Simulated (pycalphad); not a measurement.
Source of the numbers: pycalphad with the COST 507 light-alloy database (1999); pressure 1 atm. No gas phase is included, though pure Zn would boil below 1330 K. These are 1990s assessments: newer ones move some temperatures and phases. Not assessed as a whole: an extrapolation from subsystems, which can miss ternary compounds. Amounts are mole fractions of atoms. Diffusion is slow at the low end, where real alloys seldom reach equilibrium.

**Question.** Give the equilibrium state of Mg-0.63Zn-0.57Cr (at.%) at 450 K.

**Answer.** hcp, fraction 0.994, with 0.63 Zn, <0.01 Cr at.%; bcc, fraction 0.006, with <0.01 Zn, >99.99 Cr at.%.

**Question.** Give the equilibrium state of Mg-0.63Zn-0.57Cr (at.%) at 1330 K.

**Answer.** liquid, fraction 0.995, with 0.63 Zn, 0.03 Cr at.%; bcc, fraction 0.005, with <0.01 Zn, >99.99 Cr at.%.
